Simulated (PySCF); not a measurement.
Gas-phase reaction: 2 GeF3 = GeF2 + GeF4

Energies from PySCF, thermal terms from the rigid-rotor harmonic-oscillator model, ideal gas at 1 bar. † marks an energy on the PBE0/def2-TZVP geometry and frequencies; other levels use their own. 6-31G* has spherical d functions here. Open shells (unrestricted): GeF3 (multiplicity 2); the rest are closed-shell singlets. B3LYP is the form with VWN-RPA correlation. Ge: all electrons, no relativistic terms. GeF3: computed as isolated molecules; such fragments, hydroxides, amides, oligomers or adducts are transient or little studied in the gas. The harmonic model lacks anharmonicity and excited electronic states, which grow with temperature; levels with a mode under 35 cm⁻¹ are left out.

ΔH° and ΔS° at 298 K: B3LYP/6-31G* -222 kJ, -27 J/K; BLYP/def2-TZVP† -214 kJ, -26 J/K; HF/def2-TZVP† -176 kJ, -26 J/K.

Q: With the heat capacities included, give log10 K (1 bar) at 800, 1000, 1200, 1600, 2500 K from B3LYP/6-31G*, BLYP/def2-TZVP†, HF/def2-TZVP†.

A: 
```csv
T (K),B3LYP/6-31G*,BLYP/def2-TZVP†,HF/def2-TZVP†
800,13.1,12.6,10.1
1000,10.2,9.8,7.8
1200,8.2,7.9,6.3
1600,5.8,5.6,4.4
2500,3.2,3.1,2.3
```
